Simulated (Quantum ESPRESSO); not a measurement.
# Quadrupole interaction in Rb3BiBr6

```xyz
10
Lattice="0.0000 6.1221 6.1221 6.1221 0.0000 6.1221 6.1221 6.1221 0.0000" Properties=species:S:1:pos:R:3 pbc="T T T"
Rb     9.1831     9.1831     9.1831
Rb     3.0610     3.0610     3.0610
Rb     6.1221     6.1221     6.1221
Bi     0.0000     0.0000     0.0000
Br     2.8675     6.1221     6.1221
Br     9.3767     6.1221     6.1221
Br     6.1221     2.8675     6.1221
Br     6.1221     9.3767     6.1221
Br     6.1221     6.1221     2.8675
Br     6.1221     6.1221     9.3767
```
Geometry: a computed entry of the Materials Project; it was not checked against measured cells. It is Rb3BiBr6 in Fm-3m; whether this form has been observed was not checked. Stability against distortions was not tested.

Principal values are ordered |Vxx| ≤ |Vyy| ≤ |Vzz|, η = (Vxx − Vyy)/Vzz, and C_Q = eQVzz/h is given by its size. Cores are frozen. Against all-electron runs on small test molecules, this scheme's |Vzz| missed by −5 % on Br. Static lattice: thermal averaging is not included.

Quadrupole moments taken as inputs (sizes, barn, from the tables of PySCF and pymatgen): ⁸⁵Rb 0.276, ²⁰⁹Bi 0.516, ⁷⁹Br 0.313.

**Question.** What do the calculations give at each independent site (field gradients by the PAW reconstruction of the field gradient on a scalar-relativistic PBE ground state (a modified build of Quantum ESPRESSO, JTH datasets), 20 Ha, k-mesh 3×3×3 through Γ)?

**Answer.** 
```json
[
 {"site": "Rb1 (atoms 1, 2)", "site symmetry": "-43m", "Vzz (10²¹ V/m²)": "0", "η_Q": "–", "∣C_Q∣ (MHz)": "0 (⁸⁵Rb)"},
 {"site": "Rb2 (atom 3)", "site symmetry": "m-3m", "Vzz (10²¹ V/m²)": "0", "η_Q": "–", "∣C_Q∣ (MHz)": "0 (⁸⁵Rb)"},
 {"site": "Bi (atom 4)", "site symmetry": "m-3m", "Vzz (10²¹ V/m²)": "0", "η_Q": "–", "∣C_Q∣ (MHz)": "0 (²⁰⁹Bi)"},
 {"site": "Br (atoms 5, 6, 7, 8, 9, 10)", "site symmetry": "4mm", "Vzz (10²¹ V/m²)": "19.61", "η_Q": "0.00", "∣C_Q∣ (MHz)": "148 (⁷⁹Br)"}
]
```
